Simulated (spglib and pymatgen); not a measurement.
```cif
data_Nd6Tb2
_chemical_formula_sum 'Tb2 Nd6'
_space_group_name_H-M_alt 'P63/mmc'
_space_group_IT_number 194
_space_group_name_Hall '-P 6c 2c'
_cell_length_a 7.45515
_cell_length_b 7.45515
_cell_length_c 5.83641
_cell_angle_alpha 90.000
_cell_angle_beta 90.000
_cell_angle_gamma 120.000
loop_
_atom_site_label
_atom_site_type_symbol
_atom_site_symmetry_multiplicity
_atom_site_Wyckoff_symbol
_atom_site_fract_x
_atom_site_fract_y
_atom_site_fract_z
_atom_site_occupancy
Tb1 Tb 2 d 0.66667 0.33333 0.25000 1
Nd1 Nd 6 h 0.16725 0.33450 0.25000 1
```

Compute the powder pattern for Cu Kα radiation (λ = 1.54184 Å).

Simulated powder pattern, Cu Kα, λ = 1.54184 Å (kinematic, ideal powder, no thermal factors, no anomalous dispersion; the 30 strongest lines at most, above 1 %, up to 2θ = 90°):

| 2θ (°) | d (Å) | I/Imax (%) | hkl |
|---|---|---|---|
| 27.63 | 3.228 | 24 | (2 0 -2 0) |
| 30.64 | 2.918 | 24 | (0002) |
| 31.67 | 2.825 | 100 | (2 0 -2 1) |
| 41.72 | 2.165 | 16 | (2 0 -2 2) |
| 48.87 | 1.864 | 20 | (2 2 -4 0) |
| 55.12 | 1.666 | 21 | (2 0 -2 3) |
| 57.06 | 1.614 | 3.1 | (4 0 -4 0) |
| 58.79 | 1.571 | 23 | (2 2 -4 2) |
| 59.41 | 1.556 | 16 | (4 0 -4 1) |
| 63.79 | 1.459 | 2.9 | (0004) |
| 66.16 | 1.412 | 3.9 | (4 0 -4 2) |
| 70.88 | 1.330 | 3.2 | (2 0 -2 4) |
| 76.72 | 1.242 | 7.8 | (4 0 -4 3) |
| 78.37 | 1.220 | 2.5 | (4 2 -6 0) |
| 80.40 | 1.194 | 14 | (4 2 -6 1) |
| 84.29 | 1.149 | 8.3 | (2 2 -4 4) |
| 86.45 | 1.126 | 3.9 | (4 2 -6 2) |
| 89.22 | 1.098 | 5.6 | (2 0 -2 5) |

Structure: Materials Project mp-1187358, relaxed with DFT. Worked out with spglib and pymatgen to 0.01 Å.
